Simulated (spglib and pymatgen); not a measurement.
```cif
data_Cu4S3Tl
_chemical_formula_sum 'Tl1 Cu4 S3'
_space_group_name_H-M_alt 'P4/mmm'
_space_group_IT_number 123
_space_group_name_Hall '-P 4 2'
_cell_length_a 3.85232
_cell_length_b 3.85232
_cell_length_c 9.39927
_cell_angle_alpha 90.000
_cell_angle_beta 90.000
_cell_angle_gamma 90.000
loop_
_atom_site_label
_atom_site_type_symbol
_atom_site_symmetry_multiplicity
_atom_site_Wyckoff_symbol
_atom_site_fract_x
_atom_site_fract_y
_atom_site_fract_z
_atom_site_occupancy
Tl1 Tl 1 b 0.00000 0.00000 0.50000 1
Cu1 Cu 4 i 0.00000 0.50000 0.15912 1
S1 S 2 h 0.50000 0.50000 0.29053 1
S2 S 1 a 0.00000 0.00000 0.00000 1
```

Describe the stacking of atomic layers parallel to (100) and the surface mesh of an ideal cut.

Surface mesh 3.852 Å × 9.399 Å, angle 90.0°, area 36.21 Å². The stacking repeats (up to a lateral shift) every 3.852 Å. Layers (atoms within 0.1 Å grouped), per mesh:

```tsv
layer	height (Å)	atoms	gap to next (Å)
1	0.00	Cu2 S2	1.93
2	1.93	Cu2 S Tl	1.93
```

The structure is the DFT-relaxed one (GGA, GGA+U or r2SCAN) of Materials Project entry mp-8159. (spglib and pymatgen; tolerance 0.01 Å.)
